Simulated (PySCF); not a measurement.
Gas-phase reaction: 2 Cd + 4 H + C4H8 (isobutene) ⇌ 2 Cd(CH3)2

Energies from PySCF, thermal terms from the rigid-rotor harmonic-oscillator model, ideal gas at 1 bar. † marks an energy on the PBE0/def2-TZVP geometry and frequencies. MP2 and CCSD(T) freeze the core. Open shells (unrestricted): H (multiplicity 2); the rest are closed-shell singlets. B3LYP is the form with VWN-RPA correlation. Cd: scalar-relativistic def2 core potential, no spin-orbit coupling. MP2 isn't extrapolated to the basis-set limit. CCSD(T) isn't extrapolated to the basis-set limit.

M06-2X/def2-TZVP† gives ΔH°(298 K) = -813 kJ.

Problem. What do CCSD(T)/def2-SVP†, MP2/def2-TZVPP†, B3LYP/def2-TZVP† give?

Solution. CCSD(T)/def2-SVP†: -793 kJ; MP2/def2-TZVPP†: -834 kJ; B3LYP/def2-TZVP†: -818 kJ. For scale, ΔH°(298 K) is -813 kJ at this level, -879 kJ at ωB97M-V/def2-TZVP†, and runs from -974 to -563 kJ over the 16 levels computed.
